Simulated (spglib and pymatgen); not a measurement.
Eu$_{2}$MgH$_{6}$: one structure

A powder of Eu2MgH6 is trigonal.

Simulated powder pattern, Co Kα, λ = 1.79026 Å (kinematic, ideal powder, no thermal factors, no anomalous dispersion; the 18 strongest lines at most, above 1 %, up to 2θ = 90°):

| 2θ (°) | I/Imax (%) |
|---|---|
| 21.04 | 32 |
| 32.51 | 100 |
| 36.88 | 56 |
| 42.85 | 6.1 |
| 49.97 | 34 |
| 50.22 | 6.1 |
| 55.03 | 11 |
| 57.79 | 4.6 |
| 63.70 | 31 |
| 63.91 | 17 |
| 66.44 | 11 |
| 68.10 | 6.1 |
| 78.49 | 7.0 |
| 80.04 | 7.5 |
| 82.36 | 1.8 |
| 82.94 | 7.4 |
| 87.54 | 14 |
| 87.73 | 7.6 |

Index the lines and give the lattice centring and cell parameters.

Centring P, a = 5.660 Å, b = 5.660 Å, c = 4.219 Å, α = 90.00°, β = 90.00°, γ = 120.00°. Lines: 21.04° (1 0 -1 0), 32.51° (1 0 -1 1)+(0 1 -1 1), 36.88° (1 1 -2 0), 42.85° (2 0 -2 0), 49.97° (0 2 -2 1)+(2 0 -2 1), 50.22° (0002), 55.03° (0 1 -1 2)+(1 0 -1 2), 57.79° (2 1 -3 0), 63.70° (2 1 -3 1)+(1 2 -3 1), 63.91° (1 1 -2 2), 66.44° (3 0 -3 0), 68.10° (2 0 -2 2)+(0 2 -2 2), 78.49° (2 2 -4 0), 80.04° (1 2 -3 2)+(2 1 -3 2), 82.36° (3 1 -4 0), 82.94° (1 0 -1 3)+(0 1 -1 3), 87.54° (1 3 -4 1)+(3 1 -4 1), 87.73° (0 3 -3 2)+(3 0 -3 2). The structure behind the pattern has space group P-3m1 (No. 164); the lines alone need not fix it.

Structure: Materials Project mp-644292, relaxed with DFT. By spglib and pymatgen, symprec 0.01 Å.
